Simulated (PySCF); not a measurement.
Gas-phase reaction: 2 SiF3 + 3 N2H2 + 2 F ⇌ 2 SiF4.NH3 + 4 N

Computed with PySCF (xtb for GFN2) and rigid-rotor harmonic-oscillator thermochemistry at 1 bar. † marks an energy on the PBE0/def2-TZVP geometry and frequencies; other levels use their own. 6-31G* has spherical d functions here. Open shells (unrestricted): SiF3 (multiplicity 2), F (multiplicity 2), N (multiplicity 4); the rest are closed-shell singlets. GFN2 has no spin-polarisation term. Spin-orbit splitting is ignored; it lowers the true energy and changes the entropy of F. B3LYP is the form with VWN-RPA correlation. Adducts (SiF4.NH3) have no counterpoise correction, and HF, PBE, BLYP, B3LYP and PBE0 lack dispersion. SiF4.NH3: computed as isolated molecules; such fragments, hydroxides, amides, oligomers or adducts are transient or little studied in the gas.

```tsv
level	ΔH°(298 K), kJ
B3LYP/6-31G*	-189
GFN2-xTB	1215
HF/6-31G*	?
PBE/def2-TZVP†	?
PBE0/def2-TZVP	?
r2SCAN/def2-TZVP†	-256
LDA/def2-TZVP†	-35
```

Q: What belongs in the gaps?

A: 
- HF/6-31G*, ΔH°(298 K), kJ: -953
- PBE/def2-TZVP†, ΔH°(298 K), kJ: -1
- PBE0/def2-TZVP, ΔH°(298 K), kJ: -165
